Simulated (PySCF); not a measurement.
B(H)(F)(vinyl) (C2H4BF), SMILES C=CBF. Heavy atoms are numbered as in [BH:1]([F:3])[CH:4]=[CH2:5]. Hydrogens are named by the atom that carries them.

Geometry optimised at B3LYP-D3(BJ)/def2-SVP. The values are those of a single conformer.

Calculation: PySCF with M06-2X/def2-TZVPD.

Mulliken values depend strongly on the basis, most of all with diffuse functions as here. ESP charges are fitted to the potential on shells at 1.4 to 2.0 van der Waals radii. Atomic charges (e), one atom of each kind:

| atom | ESP fit | Mulliken | meta-Löwdin |
|---|---|---|---|
| B1 (BH) | 0.51 | 0.42 | 0.36 |
| H on B1 | -0.12 | -0.02 | -0.02 |
| F3 | -0.28 | -0.35 | -0.30 |
| C4 (CH) | -0.26 | -0.19 | (withheld) |
| C5 (CH2) | -0.35 | -0.39 | (withheld) |
| H on C4 | 0.15 | 0.20 | (withheld) |
| H on C5 | 0.19 | 0.19 | 0.12 |

**Question.** What belongs in the gaps? (An estimate is asked for; the answer gives what the named calculation found.)

**Answer.** 
- C4 (CH), meta-Löwdin: -0.24
- C5 (CH2), meta-Löwdin: -0.16
- H on C4, meta-Löwdin: 0.12
